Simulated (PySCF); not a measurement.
Gas-phase reaction: B2H6 + 2 C3H6 (propylene) → 2 B(CH3)3

Method: PySCF energies plus ideal-gas RRHO corrections (1 bar). † marks an energy on the PBE0/def2-TZVP geometry and frequencies; other levels use their own. MP2 freezes the core. 6-31G* has spherical d functions here. All species are closed-shell singlets. B3LYP is the form with VWN-RPA correlation. MP2 isn't extrapolated to the basis-set limit.

| level | ΔH°(298 K), kJ |
|---|---|
| B3LYP/def2-TZVP† | -296 |
| BLYP/def2-TZVP† | -273 |
| HF/6-31G* | ___ |
| MP2/def2-SVP† | ___ |
| PBE/def2-SVP | -313 |
| PBE/def2-TZVP† | ___ |
| PBE0/def2-SVP† | ___ |
| LDA/def2-TZVP† | -333 |
| ωB97M-V/def2-TZVP† | -325 |
| ωB97X-V/def2-TZVP† | -328 |

### Question
Fill in the missing entries.

### Answer

- HF/6-31G*, ΔH°(298 K), kJ: -337
- MP2/def2-SVP†, ΔH°(298 K), kJ: -326
- PBE/def2-TZVP†, ΔH°(298 K), kJ: -300
- PBE0/def2-SVP†, ΔH°(298 K), kJ: -340
